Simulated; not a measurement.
Input and output of a self-consistent single point for GeTe (R3m, 2 atoms in the cell) (unnamed code)

Method: PBE, PAW files (plane waves; the unnamed code).

Input:

Input for the unnamed code:
```yaml
crystal:
  lattice:
    - [2.10077800, 1.21288500, 3.69006400]
    - [-2.10077800, 1.21288500, 3.69006400]
    - [0.00000000, -2.42577100, 3.69006400]
  atoms:
    - { symbol: Ge, position_ang: [0.00000000, -0.00000100, 11.03418067] }
    - { symbol: Te, position_ang: [-0.00000000, -0.00000053, 5.85366292] }
basis:
  ecutwfc: 30.9 Ry
kpoints:
  mp_grid: { grid: [7, 7, 7] }
hamiltonian:
  xc: pbe
  pseudopotentials: { paw: { folder: ./paw }, kind: paw }
scf:
  occupations: { method: fixed }
output:
  forces: true
  eigenvalues: true
  stress: true
```

Output, abridged:

```
WARN dft: RAYON_NUM_THREADS=1 ignored (pool sized by the plan → 1); use --threads N
Pseudopotentials: kind: paw
Pseudopotential: Ge, paw, valence charge 14
Pseudopotential: Te, paw, valence charge 16
Crystal: 2 atoms, lattice volume = 56.414 Å³
Basis set: ecut = 420.4159175005146 eV, 1099 PW (Γ), exchange–correlation on 60×60×60 points (8 copies of the dense FFT grid, shifted against one another)
Bands: 19, of which v1, the nominal top of the filled ones, is band 15 counted from 1 (14 counted from 0)
Symmetry: 6 space group operations
Space group: R3m (ITA 160), of the structure as read, at distance tolerance 3.8e-5 Å
k-points: 44 of 343 (time reversal used)
Initial density: superposition of atomic densities (chi_scale 0.1, normalization cell, long waves kept (reshape's long-wave potential 0.00 eV rms))
Initial wavefunctions: pseudopotential atomic-orbital guess
Eigensolver: davidson
Functional: x = pbe(κ = 0.804, μ = 0.2195149727645171), c = pbe(β = 0.06672455060314922)
SCF iter   1: F=—  HF=-11275.225921 eV  |F-HF|=—  |Δ(HF+E_count)|=         —  Δρ=1.42e-2  dr2=8.07e-2  ethr=3.10e-3  ⟨swp⟩=5.0  Hψ=3604  notcnv=0  defer=79
all-band conjugate gradients solve this SCF's bands
preconditioner: auto → none
SCF iter   2: F=—  HF=-11275.229830 eV  |F-HF|=—  |Δ(HF+E_count)|=   3.91e-3  Δρ=7.00e-3  dr2=1.89e-2  ethr=2.69e-4  ⟨swp⟩=2.0  Hψ=1279  notcnv=0  defer=85
SCF iter   3: F=—  HF=-11275.234881 eV  |F-HF|=—  |Δ(HF+E_count)|=   5.05e-3  Δρ=1.95e-3  dr2=4.72e-3  ethr=6.30e-5  ⟨swp⟩=2.3  Hψ=1143  notcnv=0  defer=86
SCF iter   4: F=—  HF=-11275.233381 eV  |F-HF|=—  |Δ(HF+E_count)|=   1.50e-3  Δρ=4.29e-4  dr2=9.20e-5  ethr=1.57e-5  ⟨swp⟩=3.0  Hψ=1435  notcnv=0  defer=86
SCF iter   5: F=—  HF=-11275.233373 eV  |F-HF|=—  |Δ(HF+E_count)|=   7.87e-6  Δρ=1.27e-4  dr2=3.87e-6  ethr=3.07e-7  ⟨swp⟩=2.0  Hψ=1276  notcnv=0  defer=86
SCF iter   6: F=—  HF=-11275.233375 eV  |F-HF|=—  |Δ(HF+E_count)|=   2.23e-6  Δρ=1.94e-5  dr2=1.61e-7  ethr=1.29e-8  ⟨swp⟩=2.0  Hψ=1496  notcnv=0  defer=86
SCF iter   7: F=-11275.233375 eV  HF=-11275.233375 eV  |F-HF|=6.73e-9  |Δ(HF+E_count)|=   8.22e-8  Δρ=5.51e-6  dr2=1.29e-8  ethr=3.33e-10  ⟨swp⟩=10.3  Hψ=5063  notcnv=0
SCF 1 converged in 7 iterations: F = -11275.233375 eV  dr2 = 1.29e-8
SCF converged after 7 iterations
Free energy (F): -11275.233375 eV
Harris-Foulkes:  -11275.233375 eV  (|F-HF|=6.73e-9)
Internal energy: -11275.233375 eV  (E = F + TS)
E sigma→0 (E₀):  -11275.233375 eV
Fermi energy:    8.562819 eV
--- Per-component energies (eV) ---
  E_band       = -410.003014
  E_kinetic    = 262.389865
  E_local      = -3755.522220  (includes V_loc(G=0)·N_el)
  E_nonlocal   = 277.928841
  E_hartree    = 1823.595254
  E_xc         = -194.039533
  E_vxc        = -166.551897  (∫ρ·V_xc dr)
  E_paw        = -6677.818297  (= ΣΔE_a)
  E_vpaw       = -675.434126  (= ΣTr[D̂ρ^β])
  E_aug_tail   = 0.000103  (compensation charges beyond the density's cutoff)
  E_ewald      = -3011.767388
  E_smearing   = -0.000000  (= −TS)
  E_closure    = 0.000000  (closes the sum)
  Σ components = -11275.233375   (vs F -11275.233375, Δ=0.00e0)
--- Forces (eV/Å), atoms counted from 1 ---
  atom   1  Ge    -0.00000000     0.00000000    -0.05007853
  atom   2  Te     0.00000000    -0.00000000     0.05006896
  max |Σ_I F_I| component: 9.58e-6 eV/Å
--- Stress (GPa, compression-positive) ---
        0.306448       0.000000       0.000000
       -0.000000       0.306448       0.000000
        0.000000       0.000000      -0.481837
  P = ⅓ Tr σ = 0.0437 GPa (0.437 kbar)
  The stress holds the Pulay correction. Without it, at fixed plane waves, as pw.x and ABINIT print it: P = 0.0203 GPa
--- Band table (eV; the first three rows and the last of 44) ---
  k-point 0: bands = ["-28.2058", "-28.2058", "-28.1949", "-28.1949", "-28.1907", "-16.1148", "-16.1148", "-16.1065", "-16.1065", "-16.1033", "-4.2391", "3.6449", "6.7996", "7.1043", "7.1043", "11.3366", "11.8972", "11.8972", "14.6606"]
  k-point 1: bands = ["-28.2057", "-28.2054", "-28.1950", "-28.1949", "-28.1905", "-16.1151", "-16.1144", "-16.1067", "-16.1067", "-16.1030", "-4.0369", "2.8996", "6.7685", "7.0433", "7.4240", "10.9902", "11.4001", "11.4241", "14.1187"]
  k-point 2: bands = ["-28.2057", "-28.2045", "-28.1951", "-28.1949", "-28.1899", "-16.1160", "-16.1138", "-16.1069", "-16.1068", "-16.1021", "-3.4656", "1.4183", "6.7665", "6.9368", "7.9066", "10.0043", "10.4070", "10.4857", "14.7436"]
  k-point 43: bands = ["-28.2059", "-28.2055", "-28.1943", "-28.1941", "-28.1900", "-16.1164", "-16.1155", "-16.1058", "-16.1055", "-16.1025", "-2.9072", "0.2754", "5.6897", "6.9256", "7.9713", "10.2167", "10.2670", "11.9712", "15.7595"]
```

The run converged in 7 iterations.

The starting cell comes from a database of computed structures (which also holds hypothetical and non-ambient phases and stackings), without a prior relaxation at this level. Its lattice was rescaled by up to half a per cent. One atom was moved a little off its site on purpose. Spin-orbit coupling is off. The unnamed code's pressure includes its estimate of the finite-basis (Pulay) stress. Another mesh or the band path of this cell gives a smaller gap, so this value is not converged in the mesh.
